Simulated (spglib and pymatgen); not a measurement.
Ti₂Sb₂Pb₄O₁₃ in Imm2

```cif
data_O26Pb8Sb4Ti4
_chemical_formula_sum 'Ti4 Sb4 Pb8 O26'
_space_group_name_H-M_alt 'Imm2'
_space_group_IT_number 44
_space_group_name_Hall 'I 2 -2'
_cell_length_a 7.45284
_cell_length_b 7.49644
_cell_length_c 10.55999
_cell_angle_alpha 90.000
_cell_angle_beta 90.000
_cell_angle_gamma 90.000
loop_
_atom_site_label
_atom_site_type_symbol
_atom_site_symmetry_multiplicity
_atom_site_Wyckoff_symbol
_atom_site_fract_x
_atom_site_fract_y
_atom_site_fract_z
_atom_site_occupancy
Ti1 Ti 4 c 0.24880 0.50000 0.12600 1
Sb1 Sb 4 d 0.00000 0.25030 0.37500 1
Pb1 Pb 4 c 0.25460 0.00000 0.12720 1
Pb2 Pb 4 d 0.50000 0.24670 0.37330 1
O1 O 8 e 0.19300 0.30700 0.24920 1
O2 O 2 b 0.00000 0.50000 0.44670 1
O3 O 2 b 0.00000 0.50000 0.06180 1
O4 O 2 a 0.00000 0.00000 0.00040 1
O5 O 8 e 0.30440 0.30380 0.00000 1
O6 O 2 a 0.00000 0.00000 0.69120 1
O7 O 2 a 0.00000 0.00000 0.30040 1
```

Task: Decompose the zone-centre vibrations into irreducible representations and say which are IR or Raman active.

Result: Point group mm2, 21 atoms in the primitive cell, 63 modes. Γ = 19A1 + 10A2 + 17B1 + 17B2. Acoustic: A1 + B1 + B2. IR active: 18A1 + 16B1 + 16B2. Raman active: 18A1 + 10A2 + 16B1 + 16B2. Silent: none. (Labels as in phonopy's character tables, standard setting.)

Task: Which tensor components does the point group allow?

Result: 
| Item | Value |
|---|---|
| Point group | mm2 |
| Centre of inversion | no |
| Chiral (Sohncke) group | no |
| Spontaneous polarisation | allowed, components z |
| Dielectric tensor | 3 independent; non-zero ε11, ε22, ε33 |
| Piezoelectric tensor | 5 independent; non-zero d15, d24, d31, d32, d33 |
| Elastic tensor | 9 independent; non-zero C11, C12, C13, C22, C23, C33, C44, C55, C66 |

(Cartesian frame: a along x, b in the xy plane; Voigt indices.)

Structure: Materials Project mp-1217219, relaxed with DFT. By spglib and pymatgen, symprec 0.01 Å.
